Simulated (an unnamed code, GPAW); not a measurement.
# Polarising Ta2NCl2 MXene bilayer, AA with a field along the normal

The dipole of the cell at several fields, atoms fixed. What does the strongest field give, and what length does the slope stand for?

How it was computed: GPAW 26.7.0, plane waves (500 eV), PAW setups, PBE, 12×12 mesh, a dipole layer in the vacuum; geometry relaxed without an applied field with the unnamed code. The cell's area is 8.02 Å², and e/ε0 = 180.95 V Å.

The runs, one held back:

| field (V/Å) | dipole (e Å) |
| --- | --- |
| −0.2 | −0.1565 |
| −0.1 | −0.0783 |
| −0.05 | −0.0391 |
| 0.05 | 0.0391 |
| 0.1 | 0.0782 |
| 0.2 | 0.1566 |
| 0.3 | ? |

**Question.** What is the dipole at 0.3 V/Å?

A: A line through the 6 points has the slope α = 0.783 e Å per V/Å and the intercept p₀ = −0.0000 e Å (r.m.s. residual 4.7e−05). At 0.3 V/Å it gives p = −0.0000 + 0.783 × 0.3 = 0.2348 e Å; the run gives 0.2348 e Å, so the response stays linear to 0.0 % of the induced part. Dividing by ε0 and the area: α/(ε0 A) = 0.783 × 180.95 / 8.02 = 17.65 Å, against 15.87 Å between the outer nuclei.

Caveats: This is the electronic response alone; ions that move would add to it in polar layers. Spin-polarised runs started from parallel moments; another order may lie lower. Spin-orbit coupling is left out, which matters for the heavier atoms here.

Wall times in the study that this comes from, which may hold more runs than are used here (Ta2NCl2, 10 atoms), on shared hosts:

| program | run | level | k-mesh | cutoff | hardware | runs | wall time |
| --- | --- | --- | --- | --- | --- | --- | --- |
| unnamed code | cell relaxation | PBE+D3(BJ), spin-polarised | 12×12×1 | 420 eV | 4 threads of Arm Neoverse V1 | 1 | 5.8 min |
